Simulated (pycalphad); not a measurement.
Computed with pycalphad from the COST 507 light-alloy database (1999), at 1 atm. No gas phase is included, though pure Mg would boil below 1650 K. These are 1990s assessments: newer ones move some temperatures and phases. Phase fractions are per mole of atoms.

Q: Give the equilibrium state of Cr-37.68Mg (wt.%) at 600 K.

A: 
```
T = 600.00 K, P = 101325 Pa, N = 1 mol of atoms
G = -20214 J/mol, H = 7892 J/mol, S = 46.84 J/(mol K)  (SER reference)
chemical potentials (J/mol): Cr -17051, Mg -22659
phase             fraction      x(Cr)      x(Mg)
HCP_A3              0.5640   2.72e-05     1.0000
BCC_A2              0.4360     1.0000   4.59e-05
```

Q: Give the equilibrium state of Cr-37.68Mg (wt.%) at 1650 K.

A: 
```
T = 1650.00 K, P = 101325 Pa, N = 1 mol of atoms
G = -92441 J/mol, H = 48069 J/mol, S = 85.16 J/(mol K)  (SER reference)
chemical potentials (J/mol): Cr -79335, Mg -102572
phase             fraction      x(Cr)      x(Mg)
LIQUID              0.5649     0.0017     0.9983
BCC_A2              0.4351     1.0000   4.14e-05
```

BCC_A2 is bcc; HCP_A3 is hcp.
